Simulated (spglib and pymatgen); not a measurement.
Space group I4mm (No. 107); a = b = 4.1152 Å, c = 9.5749 Å, α = β = γ = 90.00°

```
atom  site  symmetry       x       y       z
----  ----  --------  ------  ------  ------
Nd      2a       4mm  0.0000  0.0000  0.0044
Co      2a       4mm  0.0000  0.0000  0.6617
Si      2a       4mm  0.0000  0.0000  0.4269
Si      4b      2mm.  0.0000  0.5000  0.2610
```

Question: Do the factor-group analysis of the Γ-point phonons.

Answer: Point group 4mm, 5 atoms in the primitive cell, 15 modes. Γ = 4A1 + B1 + 5E. Acoustic: A1 + E. IR active: 3A1 + 4E. Raman active: 3A1 + B1 + 4E. Silent: none. (Labels as in phonopy's character tables, standard setting.)

Coordinates from mp-1069204 of the Materials Project (computed, not measured). Analysis: spglib and pymatgen, 0.01 Å.
